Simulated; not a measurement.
# RbVF3: electronic free energy of the static lattice less the lowest against volume, fitted and tested on a withheld row

System: RbVF3, 2 Rb, 2 V and 6 F in the cell, space group Pm-3m. From the study “Predicting a coupling of RbVF3 from a short series in isotropic strain”.

Method: PBEsol with U = 3.2 eV on V d; plane-wave spin-polarised DFT, collinear, PAW, exchange couplings from one run's states; PAW set soft_1. Settings shared by all rows: cutoff 420 eV, 4×8×8 k-mesh, Fermi-Dirac occupations, smearing width 0.05 eV, search for lower states off, 4×8×8 mesh for the sums, bands up to c86, PAW set soft 1, starting moments 0 0 2.2 -2.2 0 0 0 0 0 0 μB.

Each row is one run; the cell is scaled evenly and the fractional positions agree within 0.0002.

Results; the value marked ? is withheld (times on 4 threads of Intel Xeon Platinum 8488C (Sapphire Rapids), shared host):

| volume (Å³/atom) | electronic free energy of the static lattice less the lowest (meV/atom) | time |
| --- | --- | --- |
| 12.942 | 52.97 | 100 s |
| 13.768 | 11.69 | 1.7 min |
| 14.193 | 2.54 | 1.8 min |
| 14.628 | 0.00 | 1.9 min |
| 15.071 | 3.34 | 1.8 min |
| 15.523 | 11.97 | 2 min |
| 16.454 | ? | 2 min |

**Question.** Choose a law, fit it, and give the withheld electronic free energy of the static lattice less the lowest (volume = 16.454 Å³/atom).

**Law.** Energy against volume follows the Birch–Murnaghan form, which is a polynomial in the Eulerian strain: third order, a cubic in t = (V/14.628)^(−2/3) − 1. In symbols, E = c0 + c1 t + c2 t² + c3 t³, with electronic free energy of the static lattice less the lowest in meV/atom.

**Fit.** Least squares on 6 rows gives c0 = -0.0083092, c1 = -25.6416, c2 = 7393.56 and c3 = 2696.46.

| volume (Å³/atom) | t | computed | fit | computed − fit |
| --- | --- | --- | --- | --- |
| 12.942 | 0.085065 | 52.97 | 52.970 | 0.000 |
| 13.768 | 0.041221 | 11.69 | 11.686 | 0.004 |
| 14.193 | 0.02033 | 2.54 | 2.549 | -0.009 |
| 14.628 | 0 | 0.00 | -0.008 | 0.008 |
| 15.071 | -0.019693 | 3.34 | 3.344 | -0.004 |
| 15.523 | -0.038817 | 11.97 | 11.969 | 0.001 |

The slope vanishes at t = 0.001732, so the minimum lies at V = 14.628 × (1 + t)^(−3/2) = 14.59 Å³/atom. There B = V d²E/dV² = (4/9)(1 + t)² (d²E/dt²) / V = 72.6 GPa.

**Prediction.** At volume = 16.454 Å³/atom, t = -0.075425, so the law predicts 42.830 meV/atom. The computed value is 42.80 meV/atom, 0.030 below the prediction. The row lies beyond the fitted rows, so this is an extrapolation. The miss is 5.5 times the rms residual of the fit, 0.005.

[Hosts, paths, dates, database ids (printed as entryN), source tags and the programs' standing remarks are cut or masked in the printed files.]

[Where a cell is said to come from a database of computed structures, the database is the Materials Project.]
